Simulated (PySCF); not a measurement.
Gas-phase reaction: 2 B(OH)3 + 6 F ⇌ 2 BF3.H2O + H2O + 3 O

Computed with PySCF (xtb for GFN2) and rigid-rotor harmonic-oscillator thermochemistry at 1 bar. † marks an energy on the PBE0/def2-TZVP geometry and frequencies; other levels use their own. MP2 freezes the core. Open shells (unrestricted): F (multiplicity 2, electronic degeneracy 6), O (multiplicity 3, electronic degeneracy 9); the rest are closed-shell singlets. GFN2 has no spin-polarisation term. Spin-orbit splitting is ignored; it lowers the true energy and changes the entropy of F, O. B3LYP is the form with VWN-RPA correlation. Adducts (BF3.H2O) have no counterpoise correction, and HF, PBE, BLYP, B3LYP and PBE0 lack dispersion. BF3.H2O: computed as isolated molecules; such fragments, hydroxides, amides, oligomers or adducts are transient or little studied in the gas. MP2 isn't extrapolated to the basis-set limit; its ΔH°(298 K) is -814.6 kJ in def2-SVP and -832.5 kJ in def2-TZVPP. The harmonic model lacks anharmonicity and excited electronic states, which grow with temperature; levels with a mode under 35 cm⁻¹ are left out. Internal rotation in B(OH)3, BF3.H2O is treated as a harmonic vibration of one conformer, which makes the entropy rough.

ΔH° and ΔS° at 298 K: B3LYP/def2-TZVP† -745 kJ, -188 J/K; GFN2-xTB 483 kJ, -186 J/K; HF/def2-TZVP† -629 kJ, -188 J/K; MP2/def2-SVP† -815 kJ, -188 J/K.

With the heat capacities included, give log10 K (1 bar) at 600, 1600, 1800, 2000, 2500 K from B3LYP/def2-TZVP†, GFN2-xTB, HF/def2-TZVP†, MP2/def2-SVP†.


```tsv
T (K)	B3LYP/def2-TZVP†	GFN2-xTB	HF/def2-TZVP†	MP2/def2-SVP†
600	55.0	-51.7	44.9	61.1
1600	14.5	-25.5	10.7	16.7
1800	11.7	-23.7	8.4	13.8
2000	9.6	-22.3	6.5	11.4
2500	5.6	-19.8	3.2	7.1
```
